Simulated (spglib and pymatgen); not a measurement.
Space group I4₁/amd, origin choice 1 (No. 141); a = 4.1158 Å, b = 4.1158 Å, c = 26.1366 Å, α = 90.00°, β = 90.00°, γ = 90.00°

```json
[
 {"atom": "Mg", "site": "8e", "symmetry": "2mm.", "x": "0.0000", "y": "0.0000", "z": "0.0815"},
 {"atom": "Al", "site": "8e", "symmetry": "2mm.", "x": "0.0000", "y": "0.0000", "z": "0.2503"},
 {"atom": "Al", "site": "8e", "symmetry": "2mm.", "x": "0.0000", "y": "0.0000", "z": "0.4195"}
]
```

Task: List all atoms of the conventional cell.

Result: 24 atoms, in fractional coordinates:

| atom | x | y | z |
|---|---|---|---|
| Mg | 0.0000 | 0.0000 | 0.0815 |
| Mg | 0.0000 | 0.0000 | 0.9185 |
| Mg | 0.0000 | 0.5000 | 0.1685 |
| Mg | 0.0000 | 0.5000 | 0.3315 |
| Mg | 0.5000 | 0.0000 | 0.6685 |
| Mg | 0.5000 | 0.0000 | 0.8315 |
| Mg | 0.5000 | 0.5000 | 0.4185 |
| Mg | 0.5000 | 0.5000 | 0.5815 |
| Al | 0.0000 | 0.0000 | 0.2503 |
| Al | 0.0000 | 0.0000 | 0.7497 |
| Al | 0.0000 | 0.5000 | 0.5003 |
| Al | 0.0000 | 0.5000 | 0.9997 |
| Al | 0.5000 | 0.0000 | 0.0003 |
| Al | 0.5000 | 0.0000 | 0.4997 |
| Al | 0.5000 | 0.5000 | 0.2497 |
| Al | 0.5000 | 0.5000 | 0.7503 |
| Al | 0.0000 | 0.0000 | 0.4195 |
| Al | 0.0000 | 0.0000 | 0.5805 |
| Al | 0.0000 | 0.5000 | 0.6695 |
| Al | 0.0000 | 0.5000 | 0.8305 |
| Al | 0.5000 | 0.0000 | 0.1695 |
| Al | 0.5000 | 0.0000 | 0.3305 |
| Al | 0.5000 | 0.5000 | 0.0805 |
| Al | 0.5000 | 0.5000 | 0.9195 |

The structure is the DFT-relaxed one (GGA, GGA+U or r2SCAN) of Materials Project entry mp-1102064. Analysis: spglib and pymatgen, 0.01 Å.
